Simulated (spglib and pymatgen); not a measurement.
TbScSb: a form to analyse

An unreduced description of a crystal follows.

```xyz
6
Lattice="4.3491 4.3491 0.0000 0.0000 4.3491 0.0000 0.0000 4.3491 8.2080" Properties=species:S:1:pos:R:3 pbc="T T T"
Sb     3.3725     8.9463     6.1464
Sb     1.1980     2.4226     1.8008
Sc     1.1980     4.5971     3.9736
Sc     3.3725     6.7717     3.9736
Tb     3.3725     4.5971     1.1059
Tb     1.1980     6.7717     6.8413
```

Problem. Determine the space group and list the independent atoms.

Solution. Tetragonal, point group 4/mmm, Pearson symbol tP6; the primitive cell holds 6 atoms. Sites, in one of the equivalent choices of origin:

Space group P4/nmm, origin choice 1 (No. 129); a = b = 4.3491 Å, c = 8.2080 Å, α = β = γ = 90.00°

```tsv
atom	site	symmetry	x	y	z
Tb	2c	4mm	0.0000	0.5000	0.3494
Sc	2a	-4m2	0.0000	0.0000	0.0000
Sb	2c	4mm	0.5000	0.0000	0.2647
```

Coordinates from mp-1071036 of the Materials Project (computed, not measured). By spglib and pymatgen, symprec 0.01 Å.
